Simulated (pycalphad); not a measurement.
Source of the numbers: pycalphad with the COST 507 light-alloy database (1999); pressure 1 atm. No gas phase is included, though pure Mg would boil below 1650 K. The database dates from 1999; later assessments differ in places, in temperatures and in the compounds included. Kinetics are ignored, which matters at the lower temperatures.

Molar enthalpy of Al-0.26Mg-1.16Mn (at.%) in equilibrium (SER reference):

```
T (K)  H (kJ/mol)          phases
-----  ----------  --------------
1650        50.90          liquid
1570        48.35          liquid
1490        45.79          liquid
1410        43.24          liquid
1330        40.69          liquid
1250        38.13          liquid
1170        35.58          liquid
1090        33.04          liquid
1010        30.49          liquid
970         29.22          liquid
930         27.68  liquid + AL6MN
890         15.59     fcc + AL6MN
850         14.18     fcc + AL6MN
770         11.57     fcc + AL6MN
690          9.12    fcc + AL12MN
610          6.81    fcc + AL12MN
530          4.58    fcc + AL12MN
450          2.43    fcc + AL12MN
370          0.36    fcc + AL12MN
```

Cooling from 970 K to 890 K, across the freezing range, releases 13.6 kJ/mol, or 499 J/g. The slope is 32 J/(mol K) in the liquid and 35 J/(mol K) just below the solidus, where it includes any heat of precipitation. Liquidus 940 K, solidus 927 K. Changes were sought between steps of 40 K, so a narrower field can be missed.

Database names, with the compositions (at.%) that they take in these runs: AL6MN: Al 86 Mn 14; AL12MN: Al 92 Mn 8.
